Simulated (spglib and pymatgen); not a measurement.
**MnCoO$_{3}$ in R-3**

Space group R-3, hexagonal axes (No. 148); a = b = 4.9259 Å, c = 13.7339 Å, α = β = 90.00°, γ = 120.00°

```json
[
 {"atom": "Mn", "site": "6c", "symmetry": "3.", "x": "0.0000", "y": "0.0000", "z": "0.1579"},
 {"atom": "Co", "site": "6c", "symmetry": "3.", "x": "0.0000", "y": "0.0000", "z": "0.3576"},
 {"atom": "O", "site": "18f", "symmetry": "1", "x": "0.3501", "y": "0.0356", "z": "0.0888"}
]
```

Task: Generate every atomic position in the conventional cell.

Result: 30 atoms, in fractional coordinates:

| atom | x | y | z |
|---|---|---|---|
| Mn | 0.0000 | 0.0000 | 0.1579 |
| Mn | 0.0000 | 0.0000 | 0.8421 |
| Mn | 0.3333 | 0.6667 | 0.5088 |
| Mn | 0.3333 | 0.6667 | 0.8246 |
| Mn | 0.6667 | 0.3333 | 0.1754 |
| Mn | 0.6667 | 0.3333 | 0.4912 |
| Co | 0.0000 | 0.0000 | 0.3576 |
| Co | 0.0000 | 0.0000 | 0.6424 |
| Co | 0.3333 | 0.6667 | 0.0243 |
| Co | 0.3333 | 0.6667 | 0.3091 |
| Co | 0.6667 | 0.3333 | 0.6909 |
| Co | 0.6667 | 0.3333 | 0.9757 |
| O | 0.0168 | 0.3689 | 0.4221 |
| O | 0.0188 | 0.3166 | 0.7555 |
| O | 0.0356 | 0.6855 | 0.9112 |
| O | 0.2977 | 0.9812 | 0.7555 |
| O | 0.3145 | 0.3501 | 0.9112 |
| O | 0.3166 | 0.2977 | 0.2445 |
| O | 0.3501 | 0.0356 | 0.0888 |
| O | 0.3522 | 0.9832 | 0.4221 |
| O | 0.3689 | 0.3522 | 0.5779 |
| O | 0.6311 | 0.6478 | 0.4221 |
| O | 0.6478 | 0.0168 | 0.5779 |
| O | 0.6499 | 0.9644 | 0.9112 |
| O | 0.6834 | 0.7023 | 0.7555 |
| O | 0.6855 | 0.6499 | 0.0888 |
| O | 0.7023 | 0.0188 | 0.2445 |
| O | 0.9644 | 0.3145 | 0.0888 |
| O | 0.9812 | 0.6834 | 0.2445 |
| O | 0.9832 | 0.6311 | 0.5779 |

Coordinates from mp-20641 of the Materials Project (computed, not measured). Analysis: spglib and pymatgen, 0.01 Å.
